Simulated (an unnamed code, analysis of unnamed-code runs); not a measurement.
# Moving an added electron between Cr sites in CaCrF6 (P-1), part 2 of 3

Aim: the energy barrier that a trapped electron meets when it moves from one Cr atom to another one nearby in CaCrF6 (P-1). The model is a cell of 64 host atoms.

unnamed code; plane-wave PAW DFT, PBEsol+U; relaxation of all atoms of a supercell at fixed charge in a uniform background; PAW set soft_1.

So far. Step 2 (The cell without the carrier): The largest displacement from an ideal site is 0.040 Å.

## Step 3: The electron on the first site

The nearest neighbour or neighbours of the site start displaced and the site's starting moment is changed by the carrier's spin, since a carrier doesn't trap itself in the undistorted lattice.

File A.relax/input.yaml:

```yaml
crystal:
  lattice:
    - [10.86144873, 0.00289863, 0.00702724]
    - [5.4276083, 9.41024818, 0.01129686]
    - [5.42423019, 3.1281489, 9.45667513]
  atoms:
    - { symbol: Ca, position: [0.249664, 0.24979, 0.250919] }
    - { symbol: Cr, position: [-1.3e-05, -0.000465, 0.000582], spin: 2.0 }
    - { symbol: F, position: [0.43897, 0.108959, 0.113572] }
    - { symbol: F, position: [0.108418, 0.337184, 0.114163] }
    - { symbol: F, position: [0.162248, 0.059224, 0.387473] }
    - { symbol: F, position: [0.387896, 0.161036, 0.389564] }
    - { symbol: F, position: [0.059201, 0.390363, 0.387959] }
    - { symbol: F, position: [0.338214, 0.438859, 0.113446] }
    - { symbol: Ca, position: [0.249002, 0.250019, 0.751069] }
    - { symbol: Cr, position: [0.000124, -0.000529, 0.500639], spin: 2.0 }
    - { symbol: F, position: [0.438387, 0.109412, 0.61262] }
    - { symbol: F, position: [0.108954, 0.33724, 0.613579] }
    - { symbol: F, position: [0.162142, 0.059377, 0.886864] }
    - { symbol: F, position: [0.390179, 0.161111, 0.887782] }
    - { symbol: F, position: [0.059019, 0.389555, 0.888638] }
    - { symbol: F, position: [0.326868, 0.435647, 0.620439] }
    - { symbol: Ca, position: [0.249631, 0.749313, 0.251043] }
    - { symbol: Cr, position: [7.2e-05, 0.499424, 0.000692], spin: 2.0 }
    - { symbol: F, position: [0.439326, 0.60918, 0.113409] }
    - { symbol: F, position: [0.109662, 0.837613, 0.113043] }
    - { symbol: F, position: [0.162664, 0.558928, 0.387479] }
    - { symbol: F, position: [0.383781, 0.67272, 0.38056] }
    - { symbol: F, position: [0.059691, 0.889987, 0.387913] }
    - { symbol: F, position: [0.338593, 0.938399, 0.113245] }
    - { symbol: Ca, position: [0.249046, 0.749051, 0.751581] }
    - { symbol: Cr, position: [1.2e-05, 0.499542, 0.500578], spin: 2.0 }
    - { symbol: F, position: [0.436148, 0.615112, 0.62145] }
    - { symbol: F, position: [0.109432, 0.837263, 0.613389] }
    - { symbol: F, position: [0.163235, 0.557681, 0.887726] }
    - { symbol: F, position: [0.39049, 0.660985, 0.887993] }
    - { symbol: F, position: [0.059117, 0.889802, 0.888307] }
    - { symbol: F, position: [0.34049, 0.934919, 0.61315] }
    - { symbol: Ca, position: [0.751055, 0.249867, 0.249809] }
    - { symbol: Cr, position: [0.500028, -0.000494, 0.000602], spin: 2.0 }
    - { symbol: F, position: [0.94085, 0.109173, 0.112947] }
    - { symbol: F, position: [0.609597, 0.338, 0.113361] }
    - { symbol: F, position: [0.659708, 0.063961, 0.388158] }
    - { symbol: F, position: [0.890697, 0.161664, 0.387972] }
    - { symbol: F, position: [0.563769, 0.38376, 0.379941] }
    - { symbol: F, position: [0.836908, 0.441185, 0.113687] }
    - { symbol: Ca, position: [0.750392, 0.249745, 0.750083] }
    - { symbol: Cr, position: [0.500097, -0.000557, 0.500648], spin: 2.0 }
    - { symbol: F, position: [0.940545, 0.108999, 0.613331] }
    - { symbol: F, position: [0.616211, 0.326284, 0.620666] }
    - { symbol: F, position: [0.661472, 0.060617, 0.888002] }
    - { symbol: F, position: [0.890344, 0.16148, 0.888137] }
    - { symbol: F, position: [0.560948, 0.389868, 0.887811] }
    - { symbol: F, position: [0.837379, 0.440123, 0.613614] }
    - { symbol: Ca, position: [0.751013, 0.748984, 0.250126] }
    - { symbol: Cr, position: [0.500116, 0.499514, 0.000626], spin: 2.0 }
    - { symbol: F, position: [0.941069, 0.609335, 0.112723] }
    - { symbol: F, position: [0.609879, 0.83786, 0.113442] }
    - { symbol: F, position: [0.673014, 0.563423, 0.380839] }
    - { symbol: F, position: [0.891034, 0.661854, 0.387639] }
    - { symbol: F, position: [0.561775, 0.88951, 0.38867] }
    - { symbol: F, position: [0.837836, 0.939661, 0.114272] }
    - { symbol: Ca, position: [0.750603, 0.749216, 0.750343] }
    - { symbol: Cr, position: [0.499952, 0.499511, 0.500631], spin: 3.0 }
    - { symbol: F, position: [0.940848, 0.608671, 0.613236] }
    - { symbol: F, position: [0.612281, 0.837905, 0.611765] }
    - { symbol: F, position: [0.661976, 0.560196, 0.8878] }
    - { symbol: F, position: [0.891821, 0.661681, 0.887105] }
    - { symbol: F, position: [0.561148, 0.890041, 0.887641] }
    - { symbol: F, position: [0.837969, 0.939724, 0.613817] }
total_charge: -1
basis:
  ecutwfc: 420
  xc_grid: 2
hamiltonian:
  xc: pbesol
  hubbard:
    sites: [{ species: Cr, l: d, u_eff: 4.5 }]
    projectors: ortho-atomic
  pseudopotentials: { kind: paw, paw: { folder: soft_1 }, xc_functional: pbe }
kpoints:
  mp_grid: { grid: [1, 1, 1] }
magnetization:
  spin_polarized: true
  initial_magnetization: 17
  spin_locking: { lock_magnetization: hard }
scf:
  occupations: { method: fermi_dirac, width: 0.01 }
  max_iter: 120
  lower_state_search: "off"
output:
  forces: true
relax:
  f_tol: 0.015
  max_steps: 70
  escape_saddle: false
checkpoint:
  write: "../A.relax.run"
  compress: false
  write_wavefunctions: true
  write_every: 100000
```

Run with:

```console
> dft run input.yaml --threads 4 --pin off --max-ram 17899MiB --backend cpu --events-out ev --progress --plain --runs-dir out
```

Numbers of over 12 decimals in the logs are rounded to 6 here.

Output:

```text
[...]
Crystal: 64 atoms, lattice volume = 965.785 Å³
Basis set: ecut = 420 eV, 18849 PW (Γ), exchange–correlation on 150×150×160 points (8 copies of the dense FFT grid, shifted against one another)
Bands: 337, of which v1, the nominal top of the filled ones, is band 265 counted from 1 (264 counted from 0)
Symmetry: 1 space group operations
[...]
k-points: 1
[...]
Starting moments: Σ|m| = 17 μB on 8 of 64 sites
[...]
SCF iter   1: F=—  HF=-79618.293843 eV  |F-HF|=—  |Δ(HF+E_count)|=         —  Δρ=7.81e-2 (↑7.81e-2 ↓5.53e-2)  dr2=1.64e2  dr2_m=2.97e0  M=17.000 μB ∫|m|=23.403 μB  β_m=0.30  ethr=3.10e-3  ⟨swp⟩=7.5  Hψ=3116  notcnv=0  defer=33
[...]
spin=Collinear: Kerker preconditioning applied to the charge; magnetization (m = ρ↑ − ρ↓) channel mixes plain (no charge-response kernel on spin).
SCF iter   2: F=—  HF=-79595.599715 eV  |F-HF|=—  |Δ(HF+E_count)|=    2.27e1  Δρ=4.12e-2 (↑4.12e-2 ↓2.31e-2)  dr2=5.44e1  dr2_m=3.00e0  M=17.000 μB ∫|m|=21.747 μB  β_m=0.33  ethr=3.10e-3  ⟨swp⟩=3.0  Hψ=1641  notcnv=0  defer=109
[...]
SCF iter  40: F=-79593.948607 eV  HF=-79593.948606 eV  |F-HF|=3.88e-7  |Δ(HF+E_count)|=   2.80e-5  Δρ=2.02e-5 (↑2.02e-5 ↓7.97e-6)  dr2=3.53e-6  dr2_m=8.90e-7  M=17.000 μB ∫|m|=19.313 μB  ethr=3.92e-10  ⟨swp⟩=4.0  Hψ=2012  notcnv=0
SCF 1 converged in 40 iterations: F = -79593.948607 eV  dr2 = 3.53e-6
[...]
relax step   1: F+E_penalty+E_count = -79593.94860660 eV  Δ(F+E_penalty+E_count) = +0.000e0 eV  max|allowed force component| = 4.655e-1 eV/Å  Δτ_max = 0.0000 Å  (40 SCF iters, dr2 threshold 5.63e-6 eV, accepted)
[...]
relax step   2: F+E_penalty+E_count = -79594.09531578 eV  Δ(F+E_penalty+E_count) = -1.467e-1 eV  max|allowed force component| = 2.307e-1 eV/Å  Δτ_max = 0.0375 Å  (13 SCF iters, dr2 threshold 1.35e-5 eV, accepted)
relax step   3: F+E_penalty+E_count = -79594.13612957 eV  Δ(F+E_penalty+E_count) = -4.081e-2 eV  max|allowed force component| = 3.826e-2 eV/Å  Δτ_max = 0.0366 Å  (16 SCF iters, dr2 threshold 3.33e-6 eV, accepted)
relax step   4: F+E_penalty+E_count = -79594.14023582 eV  Δ(F+E_penalty+E_count) = -4.106e-3 eV  max|allowed force component| = 9.168e-2 eV/Å  Δτ_max = 0.0485 Å  (23 SCF iters, accepted)
relax step   5: F+E_penalty+E_count = -79594.14536467 eV  Δ(F+E_penalty+E_count) = -5.129e-3 eV  max|allowed force component| = 2.588e-2 eV/Å  Δτ_max = 0.0166 Å  (15 SCF iters, dr2 threshold 5.25e-7 eV, accepted)
SCF iter   1: F=—  HF=-79594.146468 eV  |F-HF|=—  |Δ(HF+E_count)|=         —  Δρ=7.05e-4 (↑7.05e-4 ↓5.01e-4)  dr2=5.40e-3  dr2_m=2.62e-4  M=17.000 μB ∫|m|=19.301 μB  β_m=0.30  ethr=7.52e-6  ⟨swp⟩=5.5  Hψ=1760  notcnv=0  defer=110
[...]
SCF iter  17: F=-79594.146690 eV  HF=-79594.146690 eV  |F-HF|=7.03e-8  |Δ(HF+E_count)|=   9.62e-8  Δρ=2.16e-6 (↑2.16e-6 ↓1.55e-6)  dr2=9.70e-8  dr2_m=5.36e-9  M=17.000 μB ∫|m|=19.304 μB  ethr=1.89e-11  ⟨swp⟩=3.0  Hψ=1735  notcnv=0
SCF 6 converged in 17 iterations: F = -79594.146690 eV  dr2 = 9.70e-8
relax step   6: F+E_penalty+E_count = -79594.14668954 eV  Δ(F+E_penalty+E_count) = -1.325e-3 eV  max|allowed force component| = 1.112e-2 eV/Å  Δτ_max = 0.0157 Å  (17 SCF iters, accepted)
NSCF: frozen V_eff on 1 k-points
[...]
SCF converged after 17 iterations
[...]
Magnetization: 17.0000 μB (273.0000 up, 256.0000 down)
Absolute magnetization: 19.3880 μB (∫|ρ↑−ρ↓|, with the PAW one-centre terms)
[...]
Per-site moments (μB) at R_I (Å): [(0.000616258, 0.922941), (1.674359, 0.756358), (-0.00113496, 0.761976), [... 61 left out ...]
Free energy (F): -79594.146690 eV
[...]
Internal energy: -79594.146690 eV  (E = F + TS)
E sigma→0 (E₀):  -79594.146690 eV
Entropy (-TS):   -0.000000 eV (-0.000 meV/atom)
Fermi energy:    2.137600 (↑ 2.137600, ↓ 2.348483) eV
[...]
--- Forces (eV/Å), atoms counted from 1 ---
  atom   1  Ca    -0.00192350    -0.00106474     0.00396808
  atom   2  Cr    -0.00007205    -0.00017019     0.00091689
  [... 6 atoms left out ...]
  atom   9  Ca     0.00508366    -0.00822108    -0.00357879
  [... 2 atoms left out ...]
  atom  12  F     -0.00061150     0.00370128     0.00165361
  [... 3 atoms left out ...]
  atom  16  F     -0.00518730     0.00244168     0.00287750
  atom  17  Ca    -0.00543248    -0.00877064     0.00259195
  [... 3 atoms left out ...]
  atom  21  F      0.00790019     0.00496154    -0.00754160
  atom  22  F     -0.00033239     0.00538179    -0.00294679
  [... 3 atoms left out ...]
  atom  26  Cr     0.00012054     0.00065813    -0.00037152
  [... 12 atoms left out ...]
  atom  39  F     -0.00497997    -0.00265351    -0.00165908
  [... 18 atoms left out ...]
  atom  58  Cr    -0.00019585    -0.00022653     0.00065939
  atom  59  F     -0.00459437    -0.00429675    -0.00105956
  [... 5 atoms left out ...]
  max |Σ_I F_I| component: 4.12e-6 eV/Å
--- Band table (eV) ---
[...]
Occupation matrices written to <dir>
--- Relaxed structure (6 steps of the walk, 6 accepted, 0 SCFs on fresh bases) ---
  F+E_penalty+E_count = -79594.14668954 eV   max|allowed force component| = 1.112e-2 eV/Å
  atoms:
    - { symbol: Ca, position: [0.249954, 0.249586, 0.250729] }
    - { symbol: Cr, position: [5.0678194165620964e-5, -0.000512, 0.000630] }
    [... 6 atoms left out ...]
    - { symbol: Ca, position: [0.253591, 0.256877, 0.745043] }
    [... 2 atoms left out ...]
    - { symbol: F, position: [0.110012, 0.336733, 0.612107] }
    [... 3 atoms left out ...]
    - { symbol: F, position: [0.324439, 0.447803, 0.617408] }
    - { symbol: Ca, position: [0.255420, 0.745827, 0.256332] }
    [... 3 atoms left out ...]
    - { symbol: F, position: [0.161766, 0.558786, 0.386722] }
    - { symbol: F, position: [0.389744, 0.675130, 0.383758] }
    [... 3 atoms left out ...]
    - { symbol: Cr, position: [4.594189406550986e-5, 0.499495, 0.500629] }
    [... 12 atoms left out ...]
    - { symbol: F, position: [0.551785, 0.389345, 0.383503] }
    [... 18 atoms left out ...]
    - { symbol: Cr, position: [0.500050, 0.499489, 0.500630] }
    - { symbol: F, position: [0.941473, 0.608926, 0.613843] }
    [... 5 atoms left out ...]
```

It took 3.2 min on 4 threads of Arm Neoverse V2, shared host; peak memory 2.1 GiB.

The steps of the relaxation:

| step | energy less that of the first step (eV) | largest force component (eV/Å) |
| --- | --- | --- |
| 1 | 0.0000 | 0.4655 |
| 2 | -0.1467 | 0.2307 |
| 3 | -0.1875 | 0.0383 |
| 4 | -0.1916 | 0.0917 |
| 5 | -0.1968 | 0.0259 |
| 6 | -0.1981 | 0.0111 |

The atoms that moved most (Å):

| atom | dx | dy | dz | length |
| --- | --- | --- | --- | --- |
| F31 | 0.124 | -0.041 | -0.005 | 0.131 |
| F35 | -0.123 | 0.041 | 0.005 | 0.130 |
| F56 | 0.017 | -0.123 | -0.005 | 0.125 |
| F13 | -0.015 | 0.123 | 0.006 | 0.124 |
| F20 | 0.092 | 0.079 | 0.007 | 0.121 |
| F46 | -0.091 | -0.080 | -0.006 | 0.121 |
| F53 | -0.021 | -0.106 | 0.028 | 0.112 |
| F16 | 0.023 | 0.105 | -0.029 | 0.111 |

The moves above count from the input, in which the site's nearest neighbours were already displaced; the distances below compare with the cell without the carrier.

Distances from Cr58 without and with the electron:

| atom | without (Å) | with (Å) |
| --- | --- | --- |
| F27 | 1.83 | 1.91 |
| F39 | 1.83 | 1.91 |
| F22 | 1.83 | 1.91 |
| F44 | 1.83 | 1.91 |
| F16 | 1.83 | 1.91 |
| F53 | 1.83 | 1.91 |

The largest changes of the moments are 0.71 μB on Cr58, 0.02 μB on Cr42 and 0.01 μB on Cr50. The largest part sits on the chosen site.

## Step 4: The electron on the second site

The same start is made on the second site, to get the end of the hop.

File B.relax/input.yaml:

```yaml
crystal:
  lattice:
    - [10.86144873, 0.00289863, 0.00702724]
    - [5.4276083, 9.41024818, 0.01129686]
    - [5.42423019, 3.1281489, 9.45667513]
  atoms:
    - { symbol: Ca, position: [0.249664, 0.24979, 0.250919] }
    - { symbol: Cr, position: [-1.3e-05, -0.000465, 0.000582], spin: 2.0 }
[... 9 atom lines left out ...]
    - { symbol: F, position: [0.115681, 0.325954, 0.62099] }
[... 3 atom lines left out ...]
    - { symbol: F, position: [0.338151, 0.438533, 0.613025] }
[... 4 atom lines left out ...]
    - { symbol: F, position: [0.173947, 0.561814, 0.380065] }
    - { symbol: F, position: [0.390507, 0.661435, 0.387971] }
[... 3 atom lines left out ...]
    - { symbol: Cr, position: [1.2e-05, 0.499542, 0.500578], spin: 3.0 }
[... 31 atom lines left out ...]
    - { symbol: Cr, position: [0.499952, 0.499511, 0.500631], spin: 2.0 }
[... 5 atom lines left out ...]
    - { symbol: F, position: [0.837969, 0.939724, 0.613817] }
total_charge: -1
basis:
  ecutwfc: 420
  xc_grid: 2
hamiltonian:
  xc: pbesol
  hubbard:
    sites: [{ species: Cr, l: d, u_eff: 4.5 }]
    projectors: ortho-atomic
  pseudopotentials: { kind: paw, paw: { folder: soft_1 }, xc_functional: pbe }
kpoints:
  mp_grid: { grid: [1, 1, 1] }
magnetization:
  spin_polarized: true
  initial_magnetization: 17
  spin_locking: { lock_magnetization: hard }
scf:
  occupations: { method: fermi_dirac, width: 0.01 }
  max_iter: 120
  lower_state_search: "off"
output:
  forces: true
relax:
  f_tol: 0.015
  max_steps: 70
  escape_saddle: false
checkpoint:
  write: "../B.relax.run"
  compress: false
  write_wavefunctions: true
  write_every: 100000
```

Output:

```text
[...]
Crystal: 64 atoms, lattice volume = 965.785 Å³
Basis set: ecut = 420 eV, 18849 PW (Γ), exchange–correlation on 150×150×160 points (8 copies of the dense FFT grid, shifted against one another)
Bands: 337, of which v1, the nominal top of the filled ones, is band 265 counted from 1 (264 counted from 0)
Symmetry: 1 space group operations
[...]
k-points: 1
[...]
Starting moments: Σ|m| = 17 μB on 8 of 64 sites
[...]
SCF iter   1: F=—  HF=-79618.328539 eV  |F-HF|=—  |Δ(HF+E_count)|=         —  Δρ=7.82e-2 (↑7.82e-2 ↓5.53e-2)  dr2=1.64e2  dr2_m=2.96e0  M=17.000 μB ∫|m|=23.386 μB  β_m=0.30  ethr=3.10e-3  ⟨swp⟩=7.5  Hψ=3124  notcnv=0  defer=31
[...]
F+E_penalty+E_count = -79594.14648248 eV   max|allowed force component| = 1.156e-2 eV/Å
  atoms:
    - { symbol: Ca, position: [0.242708, 0.254875, 0.256131] }
    - { symbol: Cr, position: [5.029675895525061e-5, -0.000508, 0.000630] }
[...]
- { symbol: Ca, position: [0.244595, 0.253169, 0.745221] }
[...]
- { symbol: F, position: [0.110470, 0.324279, 0.617711] }
[...]
- { symbol: F, position: [0.338481, 0.439964, 0.614392] }
    - { symbol: Ca, position: [0.246407, 0.742213, 0.256284] }
[...]
- { symbol: F, position: [0.175378, 0.551661, 0.383526] }
    - { symbol: F, position: [0.390171, 0.662126, 0.389000] }
    [... 3 atoms left out ...]
    - { symbol: Cr, position: [4.510067750754243e-5, 0.499489, 0.500631] }
    [... 12 atoms left out ...]
    - { symbol: F, position: [0.558939, 0.390111, 0.387294] }
    [... 18 atoms left out ...]
    - { symbol: Cr, position: [0.500049, 0.499491, 0.500631] }
    - { symbol: F, position: [0.947866, 0.610107, 0.617548] }
    [... 5 atoms left out ...]
[key lines of the parts left out:]
SCF converged after 2 iterations
Magnetization: 17.0000 μB (273.0000 up, 256.0000 down)
Free energy (F): -79594.146482 eV
Fermi energy:    2.135841 (↑ 2.135841, ↓ 2.346497) eV
```

Wall time 2.9 min (4 threads); peak memory 2.1 GiB.

Distances from Cr26 without and with the electron:

| atom | without (Å) | with (Å) |
| --- | --- | --- |
| F7 | 1.83 | 1.91 |
| F59 | 1.83 | 1.91 |
| F54 | 1.83 | 1.91 |
| F12 | 1.83 | 1.91 |
| F48 | 1.83 | 1.91 |
| F21 | 1.83 | 1.91 |

The largest changes of the moments are 0.71 μB on Cr26, 0.02 μB on Cr42 and 0.01 μB on Cr50. The largest part sits on the chosen site.

[end of part 2 of 3]

[Logs are printed without paths, hosts, clocks, repeated set-up lines and the standing remarks that a program may print on its own settings, such as how far it seeks lower states.]

[Hosts, paths, dates, database ids (printed as entryN), source tags and the programs' standing remarks are cut or masked in the printed files.]
